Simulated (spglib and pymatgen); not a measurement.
## Zr2InAu2: one structure

A powder of Zr2InAu2 is tetragonal.

Simulated powder pattern, Cu Kα, λ = 1.54184 Å (kinematic, ideal powder, no thermal factors, no anomalous dispersion; the 18 strongest lines at most, above 1 %, up to 2θ = 90°):

```json
[
 {"2θ (°)": "16.55", "I/Imax (%)": "16"},
 {"2θ (°)": "25.12", "I/Imax (%)": "17"},
 {"2θ (°)": "26.30", "I/Imax (%)": "22"},
 {"2θ (°)": "34.65", "I/Imax (%)": "17"},
 {"2θ (°)": "35.83", "I/Imax (%)": "10.0"},
 {"2θ (°)": "36.69", "I/Imax (%)": "100"},
 {"2θ (°)": "37.54", "I/Imax (%)": "56"},
 {"2θ (°)": "39.95", "I/Imax (%)": "15"},
 {"2θ (°)": "43.04", "I/Imax (%)": "16"},
 {"2θ (°)": "45.70", "I/Imax (%)": "18"},
 {"2θ (°)": "48.03", "I/Imax (%)": "9.9"},
 {"2θ (°)": "50.48", "I/Imax (%)": "14"},
 {"2θ (°)": "64.20", "I/Imax (%)": "9.6"},
 {"2θ (°)": "65.50", "I/Imax (%)": "11"},
 {"2θ (°)": "68.46", "I/Imax (%)": "9.4"},
 {"2θ (°)": "70.28", "I/Imax (%)": "9.3"},
 {"2θ (°)": "72.24", "I/Imax (%)": "14"},
 {"2θ (°)": "74.36", "I/Imax (%)": "13"}
]
```

Problem. Assign Miller indices and find the cell.

Solution. Centring P, a = 7.577 Å, b = 7.577 Å, c = 7.091 Å, α = 90.00°, β = 90.00°, γ = 90.00°. Lines: 16.55° (110), 25.12° (002), 26.30° (210), 34.65° (202), 35.83° (221), 36.69° (212), 37.54° (310), 39.95° (103), 43.04° (320), 45.70° (312), 48.03° (400), 50.48° (322), 64.20° (413), 65.50° (314), 68.46° (512), 70.28° (440), 72.24° (522), 74.36° (433)+(503). The structure behind the pattern has space group P4₂/mnm (No. 136); the lines alone need not fix it.

The structure is the DFT-relaxed one (GGA, GGA+U or r2SCAN) of Materials Project entry mp-1207424. Worked out with spglib and pymatgen to 0.01 Å.
